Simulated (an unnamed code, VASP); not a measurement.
# SbTeCl (1T-SbTeCl monolayer): VASP beside the unnamed code

One calculation is typed for both programs; each brings its own data sets. How far apart do they land? Of the first pair: The structure shown is the start of the unnamed-code relaxation below; VASP solves that cell, so the two are compared at the walk's first step.

Method: plane waves, with VASP 6.6.1 beside it; PBE with D3(BJ), in the unnamed code.

**1. Starting point**

The cell holds 3 atoms: 1 Cl, 1 Sb and 1 Te. Cell: a = 4.120 Å, b = 4.120 Å, c = 36.779 Å, α = 90.0°, β = 90.0°, γ = 120.0°. Vacuum lies along c.

**2. The unnamed code: relaxation, PBE with D3(BJ)**

The unnamed code runs on its default PAW (the set named soft_2) files.

The two programs are compared at the cell with which this relaxation starts, whose forces are those of its first step.

input.yaml reads:

```yaml
crystal:
  lattice:
    - [4.12, 0.0, 0.0]
    - [-2.06, 3.5680246636, 0.0]
    - [0.0, 0.0, 36.778935238]
  atoms:
    - { symbol: Cl, position: [0.6666666667, 0.3333333333, 0.4608616288] }
    - { symbol: Sb, position: [0.0, 0.0, 0.4931253146] }
    - { symbol: Te, position: [0.3333333333, 0.6666666667, 0.5391383712] }
  periodic: [true, true, false]
kpoints:
  mp_grid: { grid: [12, 12, 1] }
hamiltonian:
  xc: pbe
  dispersion: d3bj
scf:
  occupations: { method: fermi_dirac, width: 0.05 }
  convergence: { dr2_threshold: 1.0e-09 }
relax:
  f_tol: 0.004
  max_steps: 90
  cell: {}
output:
  write_potential: true
  write_density: true
  volumetric_format: npy
```

On the command line:

```sh
dft run input.yaml --threads 2 --pin off --max-ram 3072MiB --backend cpu --events-out ev --progress --plain --runs-dir out
```

Numbers of over 12 decimals in the logs are rounded to 6 here.

Log:

```text
Warning: relax.cell: scf.convergence.dr2_threshold = 1e-9 eV is looser than the 1.80867833272e-10 eV advised for a relaxation that steers and ends on the stress (1e-10 eV for each atom of the cell: 3, times the square of relax.cell.stress_2d_tol = 0.05 N/m over 12.9 Å (the atoms' height at the walk's start and 5 Å past either face), 3.882e-2 GPa, over a crystal's default 0.05). What an SCF threshold leaves in a stress goes as its square root, and in the free energy as the threshold itself, and one threshold admits the most on a small cell: [figures from the program's tests cut] Set scf.convergence.dr2_threshold to 1.80867833272e-10 eV or tighter. [rest of the remark cut]
Engine: dft, x86_64-unknown-linux-gnu
Pseudopotentials: kind: paw
Pseudopotential: Cl, paw, valence charge 7, recommended cutoff 420 eV (normal), Cl.paw
Pseudopotential: Sb, paw, valence charge 15, recommended cutoff 420 eV (normal), Sb.paw
Pseudopotential: Te, paw, valence charge 16, recommended cutoff 420 eV (normal), Te.paw
Functional definition: PBE
  parameter kappa = 0.804
  parameter beta = 0.066725
  exchange = pbe_x(kappa = kappa, mu = beta*pi^2/3)
  correlation = pbe_c(beta = beta)
Crystal: 3 atoms, lattice volume = 540.660 Å³
Basis set: ecut = 420 eV, 10443 PW (Γ), exchange–correlation on 60×60×500 points (8 copies of the dense FFT grid, shifted against one another)
Bands: 23, of which v1, the nominal top of the filled ones, is band 19 counted from 1 (18 counted from 0)
Symmetry: 6 space group operations
Space group: P3m1 (ITA 156), of the structure as read, at distance tolerance 8.1e-5 Å
k-points: 19 of 144 (time reversal used)
Non-local potential: Cl, projectors of the file, l = 0: 2, l = 1: 2, l = 2: 2
Non-local potential: Sb, projectors of the file, l = 0: 2, l = 1: 2, l = 2: 2, l = 3: 2
Non-local potential: Te, projectors of the file, l = 0: 2, l = 1: 2, l = 2: 2, l = 3: 2
PAW form: soft (Blöchl's): semilocal exchange-correlation on the pseudo side does not see the compensation charge
PAW one-centre angular grid: Cl, 110 points (default); XC on 64 Gauss nodes
PAW one-centre angular grid: Sb, 590 points (default); XC on 64 Gauss nodes
PAW one-centre angular grid: Te, 590 points (default); XC on 64 Gauss nodes
Initial density: superposition of atomic densities (neutral atoms: chi_scale 0, normalization atom), corrected by the library's trained network
Initial wavefunctions: pseudopotential atomic-orbital guess
Functional: x = pbe(κ = 0.804, μ = 0.219515), c = pbe(β = 0.066725)
SCF iter   1: F=—  HF=-14545.638204 eV  |F-HF|=—  |Δ(HF+E_count)|=         —  Δρ=1.14e-3  dr2=9.09e-2  ethr=1.77e-3  ⟨swp⟩=17.1  Hψ=3637  notcnv=0
preconditioner: auto → Resta (q_TF=auto, 1.753 Å⁻¹)  ε∞=1.5  [insulator: Δε(μ)=1.522 eV  Ē_g=9.466 eV  σ=0.050 eV  W_gap=1.00  n_scr=20 (ndim 8)  ℏωp=6.8 eV  f_vac=0.814  D(μ)=0.00/eV (n_scr^D=0)  ε∞_Penn≈1.5  vacuum switching on, ρ_ref=6.5e-3 e/Å³]
SCF iter   2: F=—  HF=-14545.674516 eV  |F-HF|=—  |Δ(HF+E_count)|=   3.63e-2  Δρ=2.78e-3  dr2=5.00e-1  ethr=2.39e-4  ⟨swp⟩=5.7  Hψ=1335  notcnv=0  recentre
SCF iter   3: F=—  HF=-14545.629788 eV  |F-HF|=—  |Δ(HF+E_count)|=   4.47e-2  Δρ=6.35e-4  dr2=1.40e-2  ethr=2.39e-4  ⟨swp⟩=5.1  Hψ=1001  notcnv=0
SCF iter   4: F=—  HF=-14545.628622 eV  |F-HF|=—  |Δ(HF+E_count)|=   1.17e-3  Δρ=1.96e-4  dr2=3.70e-4  ethr=3.68e-5  ⟨swp⟩=3.3  Hψ=778  notcnv=0  defer=2
SCF iter   5: F=—  HF=-14545.628759 eV  |F-HF|=—  |Δ(HF+E_count)|=   1.37e-4  Δρ=9.26e-5  dr2=4.10e-5  ethr=9.73e-7  ⟨swp⟩=3.6  Hψ=892  notcnv=0  defer=1
SCF iter   6: F=—  HF=-14545.628841 eV  |F-HF|=—  |Δ(HF+E_count)|=   8.23e-5  Δρ=2.68e-5  dr2=6.00e-6  ethr=1.08e-7  ⟨swp⟩=3.1  Hψ=934  notcnv=0
SCF iter   7: F=—  HF=-14545.628847 eV  |F-HF|=—  |Δ(HF+E_count)|=   5.84e-6  Δρ=9.90e-6  dr2=6.09e-7  ethr=1.58e-8  ⟨swp⟩=3.3  Hψ=724  notcnv=0
SCF iter   8: F=—  HF=-14545.628838 eV  |F-HF|=—  |Δ(HF+E_count)|=   9.21e-6  Δρ=1.33e-6  dr2=9.27e-9  ethr=1.60e-9  ⟨swp⟩=3.6  Hψ=954  notcnv=0
SCF iter   9: F=-14545.628838 eV  HF=-14545.628838 eV  |F-HF|=2.82e-9  |Δ(HF+E_count)|=   1.62e-8  Δρ=2.64e-7  dr2=4.01e-10  ethr=2.63e-12  ⟨swp⟩=13.1  Hψ=3498  notcnv=0
SCF 1 converged in 9 iterations: F = -14545.628838 eV  dr2 = 4.01e-10
  greatest PAW one-centre occupation: 0.998 electrons in one spin orbital (limit 2), on the Te atom at site 2 (counted from 0), in its partial waves of l = 2
[...]
SCF iter   2: F=—  HF=-14546.040962 eV  |F-HF|=—  |Δ(HF+E_count)|=   2.23e-3  Δρ=6.89e-4  dr2=3.14e-2  ethr=1.17e-5  ⟨swp⟩=3.6  Hψ=842  notcnv=0  recentre
[...]
SCF iter   5: F=—  HF=-14546.038261 eV  |F-HF|=—  |Δ(HF+E_count)|=   1.40e-5  Δρ=1.54e-5  dr2=8.90e-7  ethr=2.66e-8  ⟨swp⟩=3.3  Hψ=885  notcnv=0
SCF iter   6: F=—  HF=-14546.038254 eV  |F-HF|=—  |Δ(HF+E_count)|=   6.93e-6  Δρ=3.21e-6  dr2=6.10e-8  ethr=2.34e-9  ⟨swp⟩=2.0  Hψ=833  notcnv=0
SCF iter   7: F=—  HF=-14546.038254 eV  |F-HF|=—  |Δ(HF+E_count)|=   2.18e-8  Δρ=9.07e-7  dr2=3.87e-9  ethr=1.60e-10  ⟨swp⟩=3.3  Hψ=964  notcnv=0
SCF iter   8: F=-14546.038254 eV  HF=-14546.038254 eV  |F-HF|=4.91e-11  |Δ(HF+E_count)|=   3.97e-9  Δρ=2.15e-7  dr2=3.71e-10  ethr=2.63e-12  ⟨swp⟩=11.3  Hψ=3192  notcnv=0
SCF 4 converged in 8 iterations: F = -14546.038254 eV  dr2 = 3.71e-10
relax step   4: F+E_penalty+E_count = -14546.03825388 eV  Δ(F+E_penalty+E_count) = -1.168e-3 eV  max|allowed force component| = 1.324e-3 eV/Å  Δτ_max = 0.0092 Å  P = +0.006 N/m  Ω = 544.563 Å³  energy of the carried Pulay correction = -9.551e-5 eV  fix = [c, alpha, beta]  reactions: c +0.000 N/m  (8 SCF iters, accepted)
Initial wavefunctions: pseudopotential atomic-orbital guess (no wavefunctions were taken with the density)
iter 1 solved again at ethr=2.83e-6 eV; its pass at ethr=3.10e-3 eV (dr2=1.08e-3 eV) is discarded
SCF iter   1: F=—  HF=-14546.037328 eV  |F-HF|=—  |Δ(HF+E_count)|=         —  Δρ=2.99e-5  dr2=1.09e-7  ethr=2.83e-6  ⟨swp⟩=4.9  Hψ=4976  notcnv=0
eigensolver tolerance schedule: the retry pair's looser diagonalisation over-reported the residual by 9842.24 of it (diagonalisation noise at an unbounded share of the residual, at the tolerance the schedule requests for it); recorded, not acted on — ethr = c·dr2/N_el stays at c = 1.0e-1
preconditioner: auto → Resta (q_TF=auto, 1.751 Å⁻¹)  ε∞=1.6  [insulator: Δε(μ)=1.701 eV  Ē_g=8.773 eV  σ=0.050 eV  W_gap=1.00  n_scr=20 (ndim 8)  ℏωp=6.8 eV  f_vac=0.804  D(μ)=0.00/eV (n_scr^D=0)  ε∞_Penn≈1.6  vacuum switching on, ρ_ref=5.6e-3 e/Å³]
SCF iter   2: F=—  HF=-14546.037942 eV  |F-HF|=—  |Δ(HF+E_count)|=   6.14e-4  Δρ=1.49e-5  dr2=2.99e-8  ethr=2.88e-10  ⟨swp⟩=4.8  Hψ=1416  notcnv=0
SCF iter   3: F=—  HF=-14546.038313 eV  |F-HF|=—  |Δ(HF+E_count)|=   3.71e-4  Δρ=2.63e-6  dr2=1.35e-7  ethr=7.86e-11  ⟨swp⟩=4.2  Hψ=1015  notcnv=0  recentre
SCF iter   4: F=—  HF=-14546.038323 eV  |F-HF|=—  |Δ(HF+E_count)|=   9.69e-6  Δρ=1.74e-6  dr2=2.46e-8  ethr=7.86e-11  ⟨swp⟩=2.8  Hψ=713  notcnv=0
SCF iter   5: F=-14546.038342 eV  HF=-14546.038338 eV  |F-HF|=3.04e-6  |Δ(HF+E_count)|=   1.56e-5  Δρ=4.59e-7  dr2=3.90e-10  ethr=2.63e-12  ⟨swp⟩=16.1  Hψ=3907  notcnv=0
SCF 5 converged in 5 iterations: F = -14546.038342 eV  dr2 = 3.90e-10
relax step   5: F+E_penalty+E_count = -14546.03834151 eV  Δ(F+E_penalty+E_count) = -8.762e-5 eV  max|allowed force component| = 1.310e-3 eV/Å  Δτ_max = 0.0000 Å  P = +0.005 N/m  Ω = 544.563 Å³  fix = [c, alpha, beta]  reactions: c +0.000 N/m  stress off target by 4.79e-3 N/m on what of the cell is left free  SCF on the basis re-selected at this cell (its energy is not comparable with the rows above)  (5 SCF iters)
basis re-selected at this cell: Δ(F+E_penalty+E_count) = -8.762e-5 eV, ΔP = -0.002 N/m vs the last step (what re-selecting the basis moved, of the pressure what is left beyond the Pulay correction that the steps carried, after the strain that the cell walked since its last selection, with what the two solves' SCF thresholds leave and, on support functions, any second-order correction that the steps lacked; it is no m [...]
WARN: The output density's exchange-correlation potential varies sharply where the density is thin. Do not read a vacuum level from v_tot or v_xc, or from such a field of the output density. On a cell that repeats whose density bears no net charge and no dipole along the vacuum's axis use v_es (v_loc + v_h of the components); under efield.dipole_correction with no amplitude use v_es + v_field, which holds any externa [...]
SCF converged after 5 iterations
Free energy (F): -14546.038342 eV
Harris-Foulkes:  -14546.038338 eV  (|F-HF|=3.04e-6)
Internal energy: -14546.038341 eV  (E = F + TS)
E sigma→0 (E₀):  -14546.038342 eV
Fermi energy:    -5.166930 eV
--- Per-component energies (eV) ---
  E_band       = -967.484268
  E_kinetic    = 546.283001
  E_local      = -70624.249865  (includes V_loc(G=0)·N_el)
  E_nonlocal   = 78.938002
  E_hartree    = 35109.783745
  E_xc         = -369.106013
  E_vxc        = -321.142627  (∫ρ·V_xc dr)
  E_paw        = -9894.484481  (= ΣΔE_a)
  E_vpaw       = -866.883211  (= ΣTr[D̂ρ^β])
  E_aug_tail   = -0.000094  (compensation charges beyond the density's cutoff)
  E_ewald      = 30607.521048
  E_disp       = -0.723685  (pairwise vdW)
  E_smearing   = -0.000000  (= −TS)
  E_closure    = 0.000000  (closes the sum)
  Σ components = -14546.038342   (vs F -14546.038342, Δ=0.00e0)
--- Forces (eV/Å), atoms counted from 1 ---
  atom   1  Cl     0.00000000     0.00000000    -0.00032840
  atom   2  Sb    -0.00000000    -0.00000000    -0.00098190
  atom   3  Te     0.00000000    -0.00000000     0.00131049
  max |Σ_I F_I| component: 1.84e-7 eV/Å
--- 2D stress c σ (N/m, compression-positive) ---
        0.004789       0.000000       0.000000
        0.000000       0.004789      -0.000000
        0.000000      -0.000000       0.000000
  P = ½ c Tr σ = 0.0048 N/m
--- Band table (eV; the first three rows and the last of 19) ---
  k-point 0: bands = [... 15 lower, -8.0951, -6.5104, -6.4095, -6.4095, -4.3966, -3.5459, -3.5459, -1.0853]
  k-point 1: bands = [... 15 lower, -8.0959, -6.9761, -6.4847, -6.2488, -4.0256, -3.5466, -3.4275, -0.9978]
  k-point 2: bands = [... 15 lower, -8.2584, -7.5074, -6.6594, -6.1185, -3.9946, -3.1564, -2.9455, -0.7728]
  k-point 18: bands = [... 15 lower, -9.5890, -7.8440, -7.3651, -6.4173, -3.2846, -2.2205, -2.1999, 1.2324]
  the weakly bound empty levels are not read free of the cell's end (no_gap_told)
--- Relaxed structure (4 steps of the walk, 4 accepted, 1 SCFs on fresh bases) ---
  F+E_penalty+E_count = -14546.03834151 eV   max|allowed force component| = 1.310e-3 eV/Å   (the final SCF, on the basis selected at the relaxed cell)
  cell:  # Å, volume = 544.5628 Å³
    - [4.134844, 5.493264648435161e-19, 0]
    - [-2.067422, 3.580880, 0]
    - [0, 0, 36.778935238]
  atoms:
    - { symbol: Cl, position: [0.666667, 0.333333, 0.452734] }
    - { symbol: Sb, position: [3.158356247597665e-18, 0, 0.496312] }
    - { symbol: Te, position: [0.333333, 0.666667, 0.544079] }
```

Run time: 47 s. Hardware: 2 threads of Intel Xeon Platinum 8488C (Sapphire Rapids), shared host; peak memory 0.84 GiB.

**3. VASP: single point, PBE with D3(BJ), start cell, pair 1**

The same cell, functional, mesh and smearing now go to VASP, with its own data sets.

Lines of VASP's logs that name or quote its potential files are left out.

INCAR reads:

```
SYSTEM = SbTeCl
PREC = Accurate
ENCUT = 400
EDIFF = 1E-06
NELM = 120
ISMEAR = -1
SIGMA = 0.05
LREAL = .FALSE.
ALGO = Normal
GGA = PE
IVDW = 12
NBANDS = 15
LORBIT = 11
LWAVE = .FALSE.
LCHARG = .FALSE.
ISIF = 2
LDIPOL = .TRUE.
IDIPOL = 3
DIPOL = 0.5 0.5 0.498
LVHAR = .TRUE.
LASPH = .TRUE.
GGA_COMPAT = .FALSE.
EFERMI = MIDGAP
NELMDL = -8
```

POSCAR reads:

```
SbTeCl
1.0
    4.1200000000      0.0000000000      0.0000000000
   -2.0600000000      3.5680250000      0.0000000000
    0.0000000000      0.0000000000     36.7789350000
Cl Sb Te
1 1 1
Direct
    0.6666667134      0.3333334268      0.4608616318
    0.0000000000      0.0000000000      0.4931253175
    0.3333332866      0.6666665732      0.5391383682
```

KPOINTS reads:

```
Automatic mesh
0
Gamma
12 12 1
0 0 0
```

PAW data sets: Cl, Sb and Te (PBE family, release 64).

On the command line:

```sh
mpirun -np 1 vasp_std
```

Log:

```text
[banner, memory and clock lines left out]
running    1 mpi-ranks, on    1 nodes
 distrk:  each k-point on    1 cores,    1 groups
 distr:  one band on    1 cores,    1 groups

 POSCAR found type information on POSCAR ClSbTe
 POSCAR found :  3 types and       3 ions
 LDA part: xc-table for (Slater+PW92), standard interpolation
 POSCAR, INCAR and KPOINTS ok, starting setup
 FFT: planning ... GRIDC
 FFT: planning ... GRID_SOFT
 FFT: planning ... GRID
 WAVECAR not read
 entering main loop
       N       E                     dE             d eps       ncg     rms          rms(c)
DAV:   1     0.139054027245E+03    0.13905E+03   -0.41370E+03   578   0.618E+02
DAV:   2     0.125488150489E+02   -0.12651E+03   -0.11849E+03  1017   0.119E+02
DAV:   3    -0.944588272675E+01   -0.21995E+02   -0.21716E+02   738   0.678E+01
DAV:   4    -0.102451577259E+02   -0.79927E+00   -0.79728E+00   717   0.165E+01
DAV:   5    -0.102597426012E+02   -0.14585E-01   -0.14584E-01   837   0.250E+00
DAV:   6    -0.102601367129E+02   -0.39411E-03   -0.39411E-03   854   0.357E-01
DAV:   7    -0.102601397633E+02   -0.30504E-05   -0.30506E-05   858   0.300E-02
DAV:   8    -0.102601398312E+02   -0.67943E-07   -0.67946E-07   703   0.405E-03    0.856E+00
DAV:   9    -0.100410498520E+02    0.21909E+00   -0.40278E-01   717   0.402E+00    0.556E+00
DAV:  10    -0.100494760492E+02   -0.84262E-02   -0.23130E-01   738   0.293E+00    0.987E-01
DAV:  11    -0.100391633876E+02    0.10313E-01   -0.38523E-02   675   0.144E+00    0.594E-01
DAV:  12    -0.100399568183E+02   -0.79343E-03   -0.17410E-02   689   0.724E-01    0.229E-01
DAV:  13    -0.100398771810E+02    0.79637E-04   -0.13037E-03   801   0.255E-01    0.734E-02
DAV:  14    -0.100398943090E+02   -0.17128E-04   -0.20205E-04   738   0.947E-02    0.411E-02
DAV:  15    -0.100399148896E+02   -0.20581E-04   -0.42732E-05   780   0.392E-02    0.144E-02
DAV:  16    -0.100399271619E+02   -0.12272E-04   -0.49695E-06   773   0.142E-02    0.896E-03
DAV:  17    -0.100399444183E+02   -0.17256E-04   -0.36069E-06   731   0.998E-03    0.376E-03
DAV:  18    -0.100399491148E+02   -0.46965E-05   -0.50307E-07   649   0.453E-03    0.273E-03
DAV:  19    -0.100399649470E+02   -0.15832E-04   -0.18238E-06   688   0.563E-03    0.283E-03
DAV:  20    -0.100399681493E+02   -0.32023E-05   -0.79836E-08   642   0.165E-03    0.255E-03
DAV:  21    -0.100399751686E+02   -0.70193E-05   -0.32230E-07   538   0.182E-03    0.129E-03
DAV:  22    -0.100399785305E+02   -0.33619E-05   -0.13184E-07   593   0.164E-03    0.617E-04
DAV:  23    -0.100399795254E+02   -0.99491E-06   -0.18451E-08   621   0.754E-04
   1 F= -.10802599E+02 E0= -.10802599E+02  d E =-.237837E-07
```

From OUTCAR (step 3):

```text
ion  position               nearest neighbor table
   1  0.667  0.333  0.461-   2 2.66   2 2.66   2 2.66
   2  0.000  0.000  0.493-   1 2.66   1 2.66   1 2.66   3 2.92   3 2.92   3 2.92
   3  0.333  0.667  0.539-   2 2.92   2 2.92   2 2.92

  LATTYP: Found a hexagonal cell.
 ALAT       =     4.1200000000
 C/A-ratio  =     8.9269259709

 Subroutine GETGRP returns: Found  6 space group operations
 (whereof  6 operations were pure point group operations)

The static configuration has the point symmetry C_3v.

 Found     19 irreducible k-points:

   k-points           NKPTS =     19   k-points in BZ     NKDIM =     19   number of bands    NBANDS=     15

   dimension x,y,z NGX =    28 NGY =   28 NGZ =  240
   dimension x,y,z NGXF=    56 NGYF=   56 NGZF=  480

   ENCUT  =  400.0 eV  29.40 Ry    5.42 a.u.   6.72  6.72 59.98*2*pi/ulx,y,z

   NELECT =      18.0000    total number of electrons

 k-points in reciprocal lattice and weights: Automatic mesh
   0.00000000  0.00000000  0.00000000       0.007
   0.08333333  0.00000000  0.00000000       0.042
   0.16666667  0.00000000  0.00000000       0.042
   0.25000000 -0.00000000  0.00000000       0.042
   0.33333333 -0.00000000  0.00000000       0.042
   0.41666667  0.00000000  0.00000000       0.042
   0.50000000 -0.00000000  0.00000000       0.021
   0.08333333  0.08333333  0.00000000       0.042
   0.16666667  0.08333333  0.00000000       0.083
[...]
0.33333333  0.25000000  0.00000000       0.083
   0.33333333  0.33333333  0.00000000       0.014

 dipolmoment           0.000000      0.000000     -0.005429 electrons x Angstroem

 average (electrostatic) potential at core
       1 -99.5702       2 -96.6037       3 -97.4864

 E-fermi :  -3.2306

 k-point     1 :       0.0000    0.0000    0.0000
  band No.  band energies     occupation
    ...
      5      -7.6785      2.00000
      6      -6.5505      2.00000
      7      -4.6070      2.00000
      8      -4.5044      2.00000
      9      -4.5044      2.00000
     10      -2.5408      0.00000
     11      -1.4135      0.00000
     12      -1.4135      0.00000
     13       1.1412      0.00000
     14       1.2330      0.00000
    ...

 k-point     2 :       0.0833    0.0000    0.0000
  band No.  band energies     occupation
    ...
      5      -7.7445      2.00000
      6      -6.4628      2.00000
      7      -5.0200      2.00000
      8      -4.5425      2.00000
      9      -4.4328      2.00000
     10      -2.0922      0.00000
     11      -1.4418      0.00000
     12      -1.2896      0.00000
     13       1.2161      0.00000
     14       1.3242      0.00000
    ...

 k-point     3 :       0.1667    0.0000    0.0000
  band No.  band energies     occupation
    ...
      5      -7.9136      2.00000
      6      -6.5073      2.00000
      7      -5.5715      2.00000
      8      -4.6447      2.00000
      9      -4.2194      2.00000
     10      -2.0059      0.00000
     11      -0.9629      0.00000
     12      -0.8022      0.00000
     13       1.3656      0.00000
     14       1.5979      0.00000
    ...

 Edisp (eV)   -0.76262

  Total       3.79753     3.79753     3.48454    -0.00000     0.00000     0.00000
  in kB      11.25351    11.25351    10.32600    -0.00000     0.00000     0.00000
  external pressure =       10.94 kB  Pullay stress =        0.00 kB

  energy-cutoff  :      400.00
  volume of cell :      540.66
      direct lattice vectors                 reciprocal lattice vectors
     4.120000000  0.000000000  0.000000000     0.242718447  0.140133547  0.000000000
    -2.060000000  3.568025000  0.000000000     0.000000000  0.280267095  0.000000000
     0.000000000  0.000000000 36.778935000     0.000000000  0.000000000  0.027189477

 POSITION                                       TOTAL-FORCE (eV/Angst)
 -----------------------------------------------------------------------------------
      2.06000      1.18934     16.95000         0.000000      0.000000     -1.810712
      0.00000      0.00000     18.13662         0.000000     -0.000000      1.010298
      0.00000      2.37868     19.82894        -0.000000      0.000000      0.800414
 -----------------------------------------------------------------------------------
    total drift:                                0.000000     -0.000228      0.000209

  FREE ENERGIE OF THE ION-ELECTRON SYSTEM (eV)
  ---------------------------------------------------
  free  energy   TOTEN  =       -10.8025990792 eV

  energy  without entropy=      -10.8025990554  energy(sigma->0) =      -10.80259907

 vacuum level on the upper side and lower side of the slab         1.642         1.709

 total charge
# of ion       s       p       d       tot
------------------------------------------
    1        1.618   3.515   0.000   5.133
    2        1.341   0.915   0.074   2.330
    3        1.390   1.968   0.028   3.385
--------------------------------------------------
tot          4.350   6.397   0.102  10.849

[... 3 further parts left out ...]
```

(Continued in part 2 of 2.)

[Lines on the potential files, build, host, timing and source positions are cut from VASP's logs without a mark.]

[Logs are printed without paths, hosts, clocks, repeated set-up lines and the standing remarks that a program may print on its own settings, such as how far it seeks lower states.]

[Hosts, paths, dates, database ids (printed as entryN), source tags and the programs' standing remarks are cut or masked in the printed files.]

[VASP runs that did not converge can be left out without a line of their own.]
